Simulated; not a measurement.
# (ScN)2(ZrN)1 [001] superlattice, started as rocksalt type: from the cell to its phonons

Wanted: phonon frequencies of (ScN)2(ZrN)1 [001] superlattice, started as rocksalt type and what follows from them.

Method: DFT PBEsol, scalar-relativistic, plane waves, PAW.

The structure was built from a prototype and need not be the compound's stable phase.

**1. Starting point**

It takes space group I4/mmm (No. 139, tetragonal). The conventional cell has a = 3.201 Å, b = 3.201 Å, c = 13.580 Å, α = 90.00°, β = 90.00°, γ = 90.00°. Nearest to N lie 5 Sc at 2.26 Å and 1 Zr at 2.26 Å. Nearest to N lie 4 Zr at 2.26 Å and 2 Sc at 2.26 Å. Sc has 6 N at 2.26 Å nearest. Zr has 6 N at 2.26 Å nearest. Farther neighbours and most contacts between anions are not listed.

**2. Coarse relaxation**

A rough relaxation comes first, because large forces or stress need no tight tolerances yet.

The input, input.yaml:

```yaml
crystal:
  lattice:
    - [2.26333, 2.26333, 0.0]
    - [-2.26333, 2.26333, 0.0]
    - [2.26333, 0.0, 6.79]
  atoms:
    - { symbol: "N", position: [0.5, 0.5, 0.0] }
    - { symbol: "N", position: [0.833333, 0.166667, 0.333333] }
    - { symbol: "N", position: [0.166667, 0.833333, 0.666667] }
    - { symbol: Sc, position: [0.0, 0.0, 0.0] }
    - { symbol: Sc, position: [0.333333, 0.666667, 0.333333] }
    - { symbol: Zr, position: [0.666667, 0.333333, 0.666667] }
kpoints:
  mp_grid: { grid: [6, 6, 6] }
hamiltonian:
  xc: pbesol
scf:
  occupations: { method: gaussian, width: 0.1 }
output:
  forces: true
  stress: true
  eigenvalues: true
relax:
  adjacent_minimum: "off"
  f_tol: 0.05
  max_steps: 80
  cell: { stress_tol: 0.5 }
```

The run is started by

```console
$ dft run input.yaml --threads 8 --pin off --max-ram 14336MiB --backend cpu --events-out ev --progress --plain --runs-dir out
```

Numbers of over 12 decimals in the logs are rounded to 6 here.

Log:

```text
[...]
- [2.247447, 2.247447, 0.0]
    - [-2.247447, 2.247447, 0.0]
    - [2.247447, 0, 6.736316]
  atoms:
    - { symbol: N, position: [0.500315, 0.499685, -0.000630569] }
    - { symbol: N, position: [0.833018, 0.166982, 0.333964] }
    - { symbol: N, position: [0.166667, 0.833333, 0.666667] }
    - { symbol: Sc, position: [-0.00259077, 0.00259077, 0.00518155] }
    - { symbol: Sc, position: [0.335924, 0.664076, 0.328152] }
    - { symbol: Zr, position: [0.666667, 0.333333, 0.666667] }
[key lines of the parts left out:]
SCF converged after 4 iterations
Free energy (F): -9499.251310 eV
Fermi energy:    15.237670 eV
P = ⅓ Tr σ = -0.1201 GPa (-1.201 kbar)
```

Run time: 6.7 s. Hardware: 8 threads of Intel Xeon Platinum 8488C (Sapphire Rapids), shared host; peak memory 0.56 GiB.

This run has no spin polarisation although its electron count is odd.

Step by step:

| step | energy less that of the first step (eV) | largest force component (eV/Å) | pressure (GPa) | volume (Å³) |
| --- | --- | --- | --- | --- |
| 1 | 0.0000 | 0.6467 | -5.02 | 69.57 |
| 2 | -0.0411 | 0.4010 | 1.83 | 67.58 |
| 3 | -0.0520 | 0.0852 | -0.05 | 68.06 |
| 4 | -0.0528 | 0.0169 | -0.04 | 68.05 |
| 5* | -0.0493 | 0.0169 | -0.12 | 68.05 |

Relaxation steps marked * repeat the geometry before them on a plane-wave basis chosen anew for their cell, so energy and pressure can jump there.

Forces are held to the 16 operations that the run works with; a distortion that breaks them can't arise in this run.

| conventional cell, symmetrised | before | after | change |
| --- | --- | --- | --- |
| a (Å) | 3.201 | 3.178 | -0.7 % |
| b (Å) | 3.201 | 3.178 | -0.7 % |
| c (Å) | 13.580 | 13.473 | -0.8 % |
| volume (Å³/atom) | 11.59 | 11.34 | -2.2 % |

The atoms that moved most (Å, as changes of fractional coordinates times the final cell):

| atom | dx | dy | dz | length |
| --- | --- | --- | --- | --- |
| Sc4 | 0.000 | 0.000 | 0.035 | 0.035 |
| Sc5 | 0.000 | 0.000 | -0.035 | 0.035 |

Final coordinates:

```xyz
6
Lattice="2.2474 2.2474 0.0000 -2.2474 2.2474 0.0000 2.2474 0.0000 6.7363" Properties=species:S:1:pos:R:3 pbc="T T T"
N     0.0000    2.2474   -0.0042
N     2.2474    2.2474    2.2497
N     0.0000    2.2474    4.4909
Sc    0.0000    0.0000    0.0349
Sc    0.0000    2.2474    2.2105
Zr    2.2474    2.2474    4.4909
```

This step gave:

```
pressure          : -0.1201 GPa
volume per atom   : 11.34 Å³
gap on the k-mesh : 0 eV
```

In this step the volume went from 11.59 to 11.34 Å³/atom.

**3. Bringing the structure to rest**

The cell and atoms are relaxed, since residual forces and stress would shift the frequencies.

The input, input.yaml:

```yaml
crystal:
  lattice:
    - [2.2474474388, 2.2474474388, 0.0]
    - [-2.2474474388, 2.2474474388, 0.0]
    - [2.2474474388, 0.0, 6.7363162288]
  atoms:
    - { symbol: "N", position: [0.5003152845, 0.4996847155, -0.0006305691] }
    - { symbol: "N", position: [0.8330180488, 0.1669819512, 0.3339639024] }
    - { symbol: "N", position: [0.1666666667, 0.8333333333, 0.6666666667] }
    - { symbol: Sc, position: [-0.0025907743, 0.0025907743, 0.0051815487] }
    - { symbol: Sc, position: [0.3359241077, 0.6640758923, 0.3281517847] }
    - { symbol: Zr, position: [0.6666666667, 0.3333333333, 0.6666666667] }
kpoints:
  mp_grid: { grid: [12, 12, 12] }
hamiltonian:
  xc: pbesol
scf:
  occupations: { method: gaussian, width: 0.1 }
output:
  forces: true
  stress: true
  eigenvalues: true
  write_density: true
  write_potential: true
  elf: true
  volumetric_format: npy
relax:
  adjacent_minimum: "off"
  f_tol: 0.005
  max_steps: 80
  cell: { stress_tol: 0.05 }
```

Log:

```text
[...]
Crystal: 6 atoms, lattice volume = 68.051 Å³
Basis set: ecut = 420 eV, 1347 PW (Γ), exchange–correlation on 48×48×96 points (8 copies of the dense FFT grid, shifted against one another)
Bands: 31, of which v1, the nominal top of the filled ones, is band 25 counted from 1 (24 counted from 0)
Symmetry: 16 space group operations
[...]
k-points: 163 of 1728
[...]
SCF iter   1: F=—  HF=-9499.276018 eV  |F-HF|=—  |Δ(HF+E_count)|=         —  Δρ=1.46e-2  dr2=1.57e-1  ethr=1.77e-3  ⟨swp⟩=4.2  Hψ=19607  notcnv=0
[...]
SCF iter   8: F=-9499.238709 eV  HF=-9499.238709 eV  |F-HF|=9.40e-9  |Δ(HF+E_count)|=   7.93e-8  Δρ=3.09e-6  dr2=1.44e-8  ethr=2.04e-10  ⟨swp⟩=12.1  Hψ=31105  notcnv=0
SCF 1 converged in 8 iterations: F = -9499.238709 eV  dr2 = 1.44e-8
[...]
relax step   1: F+E_penalty+E_count = -9499.23870862 eV  Δ(F+E_penalty+E_count) = +0.000e0 eV  max|allowed force component| = 3.328e-3 eV/Å  Δτ_max = 0.0000 Å  P = -0.088 GPa  Ω = 68.051 Å³  (8 SCF iters, dr2 threshold 1.00e-7 eV, accepted)
Crystal: 6 atoms, lattice volume = 68.019 Å³
[...]
SCF iter   4: F=-9499.238909 eV  HF=-9499.238909 eV  |F-HF|=1.32e-8  |Δ(HF+E_count)|=   2.97e-7  Δρ=1.30e-5  dr2=6.32e-8  ethr=1.14e-9  ⟨swp⟩=9.2  Hψ=31733  notcnv=0
SCF 2 converged in 4 iterations: F = -9499.238909 eV  dr2 = 6.32e-8
relax step   2: F+E_penalty+E_count = -9499.23890891 eV  Δ(F+E_penalty+E_count) = -2.003e-4 eV  max|allowed force component| = 4.079e-3 eV/Å  Δτ_max = 0.0004 Å  P = +0.021 GPa  Ω = 68.019 Å³  energy of the carried Pulay correction = +8.169e-5 eV  (4 SCF iters, dr2 threshold 5.60e-7 eV, accepted)
Crystal: 6 atoms, lattice volume = 68.032 Å³
[...]
SCF iter   5: F=-9499.238887 eV  HF=-9499.238887 eV  |F-HF|=6.73e-9  |Δ(HF+E_count)|=   7.27e-9  Δρ=3.45e-6  dr2=9.01e-9  ethr=4.73e-11  ⟨swp⟩=7.1  Hψ=25118  notcnv=0
SCF 3 converged in 5 iterations: F = -9499.238887 eV  dr2 = 9.01e-9
relax step   3: F+E_penalty+E_count = -9499.23888684 eV  Δ(F+E_penalty+E_count) = +2.207e-5 eV  max|allowed force component| = 1.717e-3 eV/Å  Δτ_max = 0.0002 Å  P = -0.026 GPa  Ω = 68.032 Å³  energy of the carried Pulay correction = +4.723e-5 eV  (5 SCF iters, dr2 threshold 2.32e-8 eV, accepted)
[...]
SCF iter   6: F=-9499.238825 eV  HF=-9499.238825 eV  |F-HF|=1.27e-11  |Δ(HF+E_count)|=  1.09e-11  Δρ=1.36e-7  dr2=1.41e-11  ethr=1.00e-12  ⟨swp⟩=5.7  Hψ=20962  notcnv=0
SCF 4 converged in 6 iterations: F = -9499.238825 eV  dr2 = 1.41e-11
relax step   4: F+E_penalty+E_count = -9499.23882514 eV  Δ(F+E_penalty+E_count) = +6.170e-5 eV  max|allowed force component| = 1.699e-3 eV/Å  Δτ_max = 0.0000 Å  P = -0.027 GPa  Ω = 68.032 Å³  stress off target by 3.25e-2 GPa  SCF on the basis re-selected at this cell (its energy is not comparable with the rows above)  (6 SCF iters)
[...]
SCF converged after 6 iterations
Free energy (F): -9499.238825 eV
[...]
Internal energy: -9499.232258 eV  (E = F + TS)
E sigma→0 (E₀):  -9499.235542 eV
Entropy (-TS):   -0.006567 eV (-1.095 meV/atom)
Fermi energy:    15.241995 eV
[...]
--- Forces (eV/Å), atoms counted from 1 ---
  atom   1  N     -0.00000000     0.00000000     0.00169927
  atom   2  N      0.00000000     0.00000000    -0.00169927
  atom   3  N      0.00000000    -0.00000000     0.00000000
  atom   4  Sc    -0.00000000     0.00000000    -0.00034257
  atom   5  Sc     0.00000000     0.00000000     0.00034257
  atom   6  Zr    -0.00000000     0.00000000     0.00000000
  max |Σ_I F_I| component: 5.42e-20 eV/Å
--- Stress (GPa, compression-positive) ---
       -0.032475       0.000000       0.000000
       -0.000000      -0.032475      -0.000000
        0.000000      -0.000000      -0.016652
  P = ⅓ Tr σ = -0.0272 GPa (-0.272 kbar)
--- Band table (eV; the first three rows and the last of 163) ---
  k-point 0: bands = [... 21 lower, 12.9314, 13.6850, 13.7141, 13.7141, 14.4428, 16.1341, 16.1341, 16.3492, ... 2 higher]
  k-point 1: bands = [... 21 lower, 12.9216, 13.5455, 13.6813, 13.6813, 14.4734, 16.1985, 16.1985, 16.3214, ... 2 higher]
  k-point 2: bands = [... 21 lower, 12.9091, 13.1821, 13.5936, 13.5936, 14.5596, 16.2416, 16.3789, 16.3789, ... 2 higher]
  k-point 162: bands = [... 21 lower, 12.1583, 12.1583, 12.6452, 14.3903, 14.3903, 17.4670, 17.4670, 19.4726, ... 2 higher]
--- Relaxed structure (3 steps of the walk, 3 accepted, 1 SCFs on fresh bases) ---
[...]
cell:  # Å, volume = 68.0322 Å³
    - [2.248413, 2.248413, 0.0]
    - [-2.248413, 2.248413, 0]
    - [2.248413, 0, 6.728722]
  atoms:
    - { symbol: N, position: [0.500290, 0.499710, -0.000580629] }
    - { symbol: N, position: [0.833043, 0.166957, 0.333914] }
    - { symbol: N, position: [0.166667, 0.833333, 0.666667] }
    - { symbol: Sc, position: [-0.00258311, 0.00258311, 0.00516621] }
    - { symbol: Sc, position: [0.335916, 0.664084, 0.328167] }
    - { symbol: Zr, position: [0.666667, 0.333333, 0.666667] }
```

It took 16 s on 8 threads; peak memory 0.74 GiB; 93 s of CPU time.

Relaxation path:

| step | energy less that of the first step (eV) | largest force component (eV/Å) | pressure (GPa) | volume (Å³) |
| --- | --- | --- | --- | --- |
| 1 | 0.0000 | 0.0033 | -0.09 | 68.05 |
| 2 | -0.0002 | 0.0041 | 0.02 | 68.02 |
| 3 | -0.0002 | 0.0017 | -0.03 | 68.03 |
| 4* | -0.0001 | 0.0017 | -0.03 | 68.03 |

Relaxation steps marked * repeat the geometry before them on a plane-wave basis chosen anew for their cell, so energy and pressure can jump there.

Forces are held to the 16 operations that the run works with; a distortion that breaks them can't arise in this run.

| conventional cell, symmetrised | before | after | change |
| --- | --- | --- | --- |
| a (Å) | 3.178 | 3.180 | +0.0 % |
| b (Å) | 3.178 | 3.180 | +0.0 % |
| c (Å) | 13.473 | 13.457 | -0.1 % |
| volume (Å³/atom) | 11.34 | 11.34 | -0.0 % |

The relaxed structure:

```
N Sc Zr
1.0
     2.24841    2.24841    0.00000
    -2.24841    2.24841    0.00000
     2.24841    0.00000    6.72872
N Sc Zr
3 2 1
Direct
  0.50029 0.49971 0.99942
  0.83304 0.16696 0.33391
  0.16667 0.83333 0.66667
  0.99742 0.00258 0.00517
  0.33592 0.66408 0.32817
  0.66667 0.33333 0.66667
```

Numbers from this step:

* pressure: -0.02720 GPa

Valence density in the ac plane of the conventional cell at fractional y = 0.000, with atoms of N and Sc and Zr within 0.2 Å of it. It is the smooth field of the valence electrons, not physical close to the nuclei.

Values in e/Å³, 24 rows by 14 columns, each cell a mean:
```
3.6 3.6 2.8 1.5 0.6 0.2 0.2 0.2 0.2 0.3 0.8 1.8 3.2 3.6
1.2 1.0 0.6 0.4 0.2 0.1 0.1 0.1 0.1 0.2 0.2 0.4 0.8 1.0
1.1 1.0 0.7 0.4 0.2 0.2 0.1 0.1 0.1 0.2 0.3 0.5 0.8 1.0
3.4 3.0 1.9 1.0 0.5 0.2 0.2 0.1 0.2 0.3 0.6 1.2 2.4 3.2
2.8 2.4 1.5 0.8 0.4 0.2 0.1 0.1 0.2 0.3 0.5 1.0 1.9 2.6
0.7 0.6 0.4 0.3 0.2 0.1 0.1 0.1 0.1 0.1 0.2 0.3 0.5 0.6
2.2 1.8 1.0 0.4 0.2 0.1 0.1 0.1 0.1 0.1 0.2 0.5 1.2 1.9
6.9 6.2 3.9 1.6 0.5 0.2 0.1 0.1 0.1 0.2 0.6 2.2 4.8 6.5
5.4 4.7 2.7 1.1 0.3 0.2 0.1 0.1 0.1 0.2 0.5 1.5 3.4 4.9
0.7 0.6 0.4 0.2 0.1 0.1 0.1 0.1 0.1 0.1 0.2 0.3 0.4 0.7
1.1 0.9 0.6 0.4 0.3 0.2 0.1 0.1 0.1 0.2 0.3 0.5 0.7 1.0
3.3 3.0 2.0 1.0 0.5 0.3 0.2 0.2 0.2 0.3 0.6 1.2 2.4 3.1
2.8 2.4 1.5 0.8 0.4 0.2 0.2 0.2 0.2 0.3 0.5 1.0 1.9 2.6
0.6 0.6 0.4 0.3 0.2 0.1 0.1 0.1 0.1 0.2 0.2 0.3 0.5 0.6
1.6 1.3 0.7 0.3 0.2 0.1 0.1 0.1 0.1 0.1 0.2 0.4 0.9 1.4
6.7 6.0 3.7 1.5 0.4 0.2 0.1 0.1 0.1 0.2 0.6 2.0 4.6 6.2
5.9 5.2 3.1 1.2 0.4 0.2 0.1 0.1 0.1 0.2 0.5 1.7 3.9 5.5
1.1 0.9 0.5 0.3 0.2 0.1 0.1 0.1 0.1 0.1 0.2 0.3 0.6 1.0
1.1 0.9 0.6 0.4 0.2 0.2 0.1 0.1 0.1 0.2 0.3 0.5 0.7 1.0
3.3 3.0 1.9 0.9 0.5 0.2 0.2 0.1 0.2 0.3 0.6 1.2 2.3 3.1
2.9 2.5 1.6 0.8 0.4 0.2 0.1 0.1 0.2 0.3 0.5 1.0 1.9 2.6
0.7 0.6 0.5 0.3 0.2 0.1 0.1 0.1 0.1 0.2 0.2 0.4 0.5 0.7
2.0 1.7 1.1 0.6 0.3 0.2 0.1 0.1 0.1 0.2 0.3 0.7 1.3 1.8
3.5 3.9 3.3 1.8 0.7 0.3 0.2 0.2 0.2 0.4 0.9 2.3 3.7 3.8
```
Columns run along a (3.2 Å), rows up along c (13.5 Å), edges of the conventional cell, whose origin can differ from the input's. Atoms in or near the plane, at fractional coordinates: N at (0.00, 0.17), N at (0.00, 0.83), N at (0.00, 0.50), Sc at (0.00, 0.67), Sc at (0.00, 0.33), Zr at (0.00, 0.00).

ELF in the ac plane of the conventional cell at fractional y = 0.000, with atoms of N and Sc and Zr within 0.2 Å of it. It is the smooth field of the valence electrons, not physical close to the nuclei.

Values, 24 rows by 14 columns, each cell a mean:
```
0.54 0.66 0.75 0.62 0.31 0.13 0.13 0.15 0.13 0.17 0.41 0.67 0.73 0.62
0.45 0.42 0.32 0.21 0.14 0.12 0.14 0.15 0.13 0.12 0.15 0.25 0.36 0.43
0.66 0.66 0.63 0.56 0.44 0.28 0.17 0.14 0.19 0.33 0.48 0.59 0.64 0.66
0.35 0.53 0.75 0.79 0.68 0.41 0.20 0.13 0.24 0.50 0.72 0.80 0.70 0.48
0.57 0.67 0.79 0.77 0.64 0.38 0.19 0.13 0.23 0.47 0.69 0.78 0.75 0.63
0.49 0.49 0.46 0.41 0.32 0.21 0.15 0.13 0.16 0.25 0.35 0.43 0.47 0.49
0.52 0.48 0.36 0.20 0.09 0.08 0.11 0.13 0.10 0.07 0.10 0.24 0.42 0.50
0.30 0.48 0.68 0.56 0.23 0.08 0.09 0.11 0.09 0.10 0.32 0.62 0.65 0.43
0.55 0.63 0.65 0.44 0.16 0.07 0.10 0.12 0.09 0.08 0.23 0.52 0.67 0.61
0.33 0.29 0.20 0.13 0.10 0.11 0.13 0.14 0.12 0.11 0.11 0.15 0.24 0.31
0.67 0.67 0.64 0.56 0.43 0.27 0.19 0.16 0.20 0.31 0.47 0.59 0.66 0.67
0.36 0.53 0.76 0.78 0.64 0.38 0.21 0.16 0.24 0.47 0.69 0.79 0.71 0.47
0.53 0.65 0.77 0.76 0.61 0.36 0.21 0.17 0.24 0.45 0.66 0.78 0.74 0.61
0.52 0.51 0.47 0.40 0.31 0.21 0.17 0.15 0.18 0.24 0.34 0.43 0.49 0.51
0.48 0.44 0.31 0.16 0.08 0.09 0.12 0.13 0.11 0.08 0.09 0.19 0.36 0.45
0.36 0.52 0.67 0.54 0.21 0.07 0.10 0.12 0.09 0.09 0.30 0.62 0.66 0.48
0.48 0.59 0.67 0.48 0.19 0.07 0.10 0.12 0.09 0.08 0.26 0.55 0.65 0.54
0.35 0.32 0.23 0.14 0.09 0.10 0.12 0.13 0.11 0.09 0.10 0.16 0.27 0.33
0.68 0.68 0.65 0.58 0.45 0.28 0.17 0.13 0.18 0.33 0.49 0.61 0.67 0.68
0.37 0.54 0.75 0.79 0.67 0.41 0.19 0.13 0.23 0.50 0.72 0.80 0.71 0.49
0.55 0.66 0.78 0.77 0.64 0.38 0.19 0.13 0.22 0.48 0.69 0.79 0.75 0.62
0.51 0.49 0.46 0.40 0.31 0.22 0.16 0.14 0.18 0.25 0.34 0.42 0.47 0.50
0.59 0.56 0.46 0.30 0.16 0.11 0.13 0.15 0.13 0.11 0.18 0.35 0.51 0.58
0.37 0.55 0.76 0.68 0.38 0.14 0.14 0.15 0.13 0.19 0.48 0.74 0.72 0.49
```
Columns run along a (3.2 Å), rows up along c (13.5 Å), edges of the conventional cell, whose origin can differ from the input's. Atoms in or near the plane, at fractional coordinates: N at (0.00, 0.17), N at (0.00, 0.83), N at (0.00, 0.50), Sc at (0.00, 0.67), Sc at (0.00, 0.33), Zr at (0.00, 0.00).

Electrostatic potential energy in the ac plane of the conventional cell at fractional y = 0.000, with atoms of N and Sc and Zr within 0.2 Å of it. With pseudopotentials it is smooth inside the atoms' cores, unlike the true potential.

Ten even steps from '0' (-57 eV) to '9' (16 eV), each cell a mean:
```
01257999987420
67889999999877
88999999999998
12589999999841
34799999999863
99999999999999
56789999999876
00368999997520
12578999998642
88899999999988
88999999999998
12589999999741
24699999999853
99999999999999
67789999999876
01368999997520
12468999998631
77899999999887
88999999999998
12589999999842
24699999999853
89999999999998
45688999998765
00147899986310
```
Columns run along a (3.2 Å; values clipped at the 3rd and 97th percentile), rows up along c (13.5 Å), edges of the conventional cell, whose origin can differ from the input's. Atoms in or near the plane, at fractional coordinates: N at (0.00, 0.17), N at (0.00, 0.83), N at (0.00, 0.50), Sc at (0.00, 0.67), Sc at (0.00, 0.33), Zr at (0.00, 0.00).

In this step the volume went from 11.34 to 11.34 Å³/atom.

**4. Tight relaxation**

Phonons need a cell at rest on their own settings, so the relaxation is repeated with tight tolerances on forces and stress on the k mesh and occupations of the first response run.

The input, input.yaml:

```yaml
crystal:
  lattice:
    - [2.2484131108, 2.2484131108, 0.0]
    - [-2.2484131108, 2.2484131108, 0.0]
    - [2.2484131108, 0.0, 6.7287221616]
  atoms:
    - { symbol: "N", position: [0.5002903145, 0.4997096855, -0.0005806289] }
    - { symbol: "N", position: [0.8330430189, 0.1669569811, 0.3339139623] }
    - { symbol: "N", position: [0.1666666667, 0.8333333333, 0.6666666667] }
    - { symbol: Sc, position: [-0.0025831062, 0.0025831062, 0.0051662123] }
    - { symbol: Sc, position: [0.3359164395, 0.6640835605, 0.328167121] }
    - { symbol: Zr, position: [0.6666666667, 0.3333333333, 0.6666666667] }
kpoints:
  mp_grid: { grid: [12, 12, 12] }
hamiltonian:
  xc: pbesol
scf:
  occupations: { method: methfessel_paxton, width: 0.2 }
output:
  forces: true
  stress: true
  eigenvalues: true
relax:
  adjacent_minimum: "off"
  f_tol: 0.001
  max_steps: 60
  cell: { stress_tol: 0.01 }
```

Log:

```text
[...]
Crystal: 6 atoms, lattice volume = 68.032 Å³
Basis set: ecut = 420 eV, 1347 PW (Γ), exchange–correlation on 48×48×96 points (8 copies of the dense FFT grid, shifted against one another)
Bands: 31, of which v1, the nominal top of the filled ones, is band 25 counted from 1 (24 counted from 0)
Symmetry: 16 space group operations
[...]
k-points: 163 of 1728
[...]
- [2.248216, 2.248216, 0.0]
    - [-2.248216, 2.248216, 0]
    - [2.248216, 0, 6.728805]
  atoms:
    - { symbol: N, position: [0.500288, 0.499712, -0.000575314] }
    - { symbol: N, position: [0.833046, 0.166954, 0.333909] }
    - { symbol: N, position: [0.166667, 0.833333, 0.666667] }
    - { symbol: Sc, position: [-0.00259794, 0.00259794, 0.00519588] }
    - { symbol: Sc, position: [0.335931, 0.664069, 0.328137] }
    - { symbol: Zr, position: [0.666667, 0.333333, 0.666667] }
[key lines of the parts left out:]
SCF converged after 7 iterations
Free energy (F): -9499.236894 eV
Fermi energy:    15.249906 eV
P = ⅓ Tr σ = 0.0015 GPa (0.015 kbar)
```

Wall time 13 s (8 threads); peak memory 0.76 GiB.

Little changed from the start: no atom moved by 0.005 Å and no cell edge by 0.1 %.

This step gave:

* pressure: 0.001491 GPa

The largest force component left is 0.63 meV/Å and the pressure is 0.001 GPa, within the tolerances set. The cell now holds 11.34 Å³/atom.

[end of part 1 of 2]

[Logs are printed without paths, hosts, clocks, repeated set-up lines and the standing remarks that a program may print on its own settings, such as how far it seeks lower states.]

[Hosts, paths, dates, database ids (printed as entryN), source tags and the programs' standing remarks are cut or masked in the printed files.]
